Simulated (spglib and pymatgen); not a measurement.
AlFe$_{3}$ in Fm-3m

Space group Fm-3m (No. 225); a = b = c = 5.774 Å, α = β = γ = 90.00°

| atom | site | symmetry | x | y | z |
|---|---|---|---|---|---|
| Al | 4a | m-3m | 0.0000 | 0.0000 | 0.0000 |
| Fe | 4b | m-3m | 0.5000 | 0.5000 | 0.5000 |
| Fe | 8c | -43m | 0.2500 | 0.2500 | 0.2500 |

The cell is strained by +2 % along [100]; perpendicular directions and fractional coordinates are kept.

Give the symmetry of the changed crystal and its independent sites.

Tetragonal, point group 4/mmm (order 16, from 48), Pearson symbol tI8. Geometry alone; nothing is said of energy. Sites in one of the equivalent settings:

Space group I4/mmm (No. 139); a = 4.0830 Å, b = 4.0830 Å, c = 5.8898 Å, α = 90.00°, β = 90.00°, γ = 90.00°

```json
[
 {"atom": "Al", "site": "2a", "symmetry": "4/mmm", "x": "0.0000", "y": "0.0000", "z": "0.0000"},
 {"atom": "Fe", "site": "2b", "symmetry": "4/mmm", "x": "0.0000", "y": "0.0000", "z": "0.5000"},
 {"atom": "Fe", "site": "4d", "symmetry": "-4m2", "x": "0.0000", "y": "0.5000", "z": "0.2500"}
]
```

The structure is the DFT-relaxed one (GGA, GGA+U or r2SCAN) of Materials Project entry mp-2018. Worked out with spglib and pymatgen to 0.01 Å.
